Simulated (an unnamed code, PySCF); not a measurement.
Reaction (SMILES): CC(C)O [propan-2-ol] + 3 [H][H] (H2) → 3 C (CH4) + O (H2O)
Each molecule is optimised on its own at B3LYP-D3(BJ)/def2-TZVP (unnamed code), one conformer each, not searched for the lowest.

Wanted: energy of full hydrogenation (electronic energy difference), in eV. Cores are frozen in the correlated levels unless marked. No spin-orbit coupling. Non-relativistic. Basis-set limits of correlation are two-point, X^-3; Hartree-Fock from the larger set. [CCSD(T)-MP2]/basis is that difference in the basis named.

```
level                               program  energy of full hydrogenation (eV)
---------------------------  --------------  ---------------------------------
HF-D3(BJ)/def2-TZVPD          PySCF + dftd3                              -2.37
r2SCAN/def2-TZVPD                   unnamed                              -2.39
HSE06-D3(BJ)/def2-TZVPD     unnamed + dftd3                              -2.45
CAM-B3LYP-D3(BJ)/def2-TZVPD  unnamed + dftd3                              -2.47
wB97M-V/def2-TZVPD                  unnamed                              -2.39
PBE-QIDH/def2-TZVPD                 unnamed                              -2.43
```

Q: What does RI-MP2/CBS(cc-pVTZ,cc-pVQZ)+[CCSD(T)-MP2]/cc-pVTZ (unnamed code) give?

A: -2.42 eV
